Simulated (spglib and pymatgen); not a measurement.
```
Co4H
1.0
    2.51720     0.00000     0.00000
   -1.25860     2.17996     0.00000
    0.00000     0.00000     8.09400
Co H
4 1
Direct
  0.33333   0.66667   0.86586
  0.66667   0.33333   0.13414
  0.33333   0.66667   0.37680
  0.66667   0.33333   0.62320
  0.00000   0.00000   0.00000
```

**Question.** Compute the reciprocal basis b1, b2, b3 (a_i·b_j = 2π δ_ij).

**Answer.** rows in 1/Å:
```
2.4961  1.4411  0.0000
0.0000  2.8822  0.0000
0.0000  0.0000  0.7763
```

Zone volume 5.585 Å⁻³.

**Question.** How many irreducible k-points remain of a Γ-centred 10×10×3 mesh, with time reversal?

**Answer.** 36 of 300.

Coordinates from mp-1226072 of the Materials Project (computed, not measured). (spglib and pymatgen; tolerance 0.01 Å.)
